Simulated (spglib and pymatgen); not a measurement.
The cell below is in an arbitrary setting: basis, origin, orientation and order of atoms are not standard.

```xyz
8
Lattice="-2.2048 4.8180 1.9972 2.3994 1.7861 6.3669 4.9400 -4.2187 -8.4505" Properties=species:S:1:pos:R:3 pbc="T T T"
Dy     2.0240     2.7131     0.4691
Dy     1.3888     4.2143     4.1734
Li     2.6591     1.2118    -3.2353
Li    -1.6457     3.9293     1.5108
Se    -0.5515     1.5361     0.4654
Se     3.1345     0.2883    -0.4827
Se     3.7696    -1.2129    -4.1870
Se     2.4831     1.8210     3.1280
```

**Question.** Find the space group, the conventional cell and the occupied Wyckoff positions.

**Answer.** Tetragonal, point group 4/mmm, Pearson symbol tI16; the primitive cell holds 8 atoms. Sites, in one of the equivalent choices of origin:

Space group I4₁/amd, origin choice 1 (No. 141); a = b = 5.662 Å, c = 11.568 Å, α = β = γ = 90.00°

| atom | site | symmetry | x | y | z |
|---|---|---|---|---|---|
| Li | 4a | -4m2 | 0.0000 | 0.0000 | 0.0000 |
| Dy | 4b | -4m2 | 0.0000 | 0.0000 | 0.5000 |
| Se | 8e | 2mm. | 0.0000 | 0.0000 | 0.2543 |

Coordinates from mp-35717 of the Materials Project (computed, not measured). Worked out with spglib and pymatgen to 0.01 Å.
